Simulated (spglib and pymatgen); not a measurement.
SrHg$_{11}$ in Pm-3m

Space group Pm-3m (No. 221); a = 10.143 Å, b = 10.143 Å, c = 10.143 Å, α = 90.00°, β = 90.00°, γ = 90.00°

```csv
atom,site,symmetry,x,y,z
Sr,3d,4/mm.m,0.0000,0.0000,0.5000
Hg,1b,m-3m,0.5000,0.5000,0.5000
Hg,8g,.3m,0.1527,0.1527,0.1527
Hg,12i,m.m2,0.0000,0.3416,0.3416
Hg,12j,m.m2,0.2623,0.2623,0.5000
```

Task: Decompose the zone-centre vibrations into irreducible representations and say which are IR or Raman active.

Result: Point group m-3m, 36 atoms in the primitive cell, 108 modes. Γ = 3A1g + 2A2g + 5Eg + 5T1g + 6T2g + 3A2u + 3Eu + 11T1u + 6T2u. Acoustic: T1u. IR active: 10T1u. Raman active: 3A1g + 5Eg + 6T2g. Silent: 2A2g + 5T1g + 3A2u + 3Eu + 6T2u. (Labels as in phonopy's character tables, standard setting.)

The structure is the DFT-relaxed one (GGA, GGA+U or r2SCAN) of Materials Project entry mp-1197367. Worked out with spglib and pymatgen to 0.01 Å.
